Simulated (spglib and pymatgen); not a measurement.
# Tb5(Ge5Ir2)2 in P4/mbm

```cif
data_Ge20Ir8Tb10
_chemical_formula_sum 'Tb10 Ge20 Ir8'
_space_group_name_H-M_alt 'P4/mbm'
_space_group_IT_number 127
_space_group_name_Hall '-P 4 2ab'
_cell_length_a 12.96874
_cell_length_b 12.96874
_cell_length_c 4.33415
_cell_angle_alpha 90.000
_cell_angle_beta 90.000
_cell_angle_gamma 90.000
loop_
_atom_site_label
_atom_site_type_symbol
_atom_site_symmetry_multiplicity
_atom_site_Wyckoff_symbol
_atom_site_fract_x
_atom_site_fract_y
_atom_site_fract_z
_atom_site_occupancy
Tb1 Tb 2 a 0.00000 0.00000 0.00000 1
Tb2 Tb 4 h 0.32603 0.17397 0.50000 1
Tb3 Tb 4 h 0.11462 0.38538 0.50000 1
Ge1 Ge 4 g 0.43251 0.06749 0.00000 1
Ge2 Ge 8 i 0.16380 0.20060 0.00000 1
Ge3 Ge 8 j 0.15692 0.00455 0.50000 1
Ir1 Ir 8 i 0.24522 0.02000 0.00000 1
```

Question: Decompose the zone-centre vibrations into irreducible representations and say which are IR or Raman active.

Answer: Point group 4/mmm, 38 atoms in the primitive cell, 114 modes. Γ = 9A1g + 9A2g + 9B1g + 9B2g + 9Eg + 4A1u + 7A2u + 6B1u + 3B2u + 20Eu. Acoustic: A2u + Eu. IR active: 6A2u + 19Eu. Raman active: 9A1g + 9B1g + 9B2g + 9Eg. Silent: 9A2g + 4A1u + 6B1u + 3B2u. (Labels as in phonopy's character tables, standard setting.)

Question: Can this crystal be polar, piezoelectric or chiral, and how many independent tensor components has it?

Answer: Point group: 4/mmm
Centre of inversion: yes
Chiral (Sohncke) group: no
Spontaneous polarisation: forbidden
Dielectric tensor: 2 independent; non-zero ε11, ε22, ε33
Piezoelectric tensor: all zero
Elastic tensor: 6 independent; non-zero C11, C12, C13, C22, C23, C33, C44, C55, C66

(Cartesian frame: a along x, b in the xy plane; Voigt indices.)

Coordinates from mp-1200835 of the Materials Project (computed, not measured). Worked out with spglib and pymatgen to 0.01 Å.
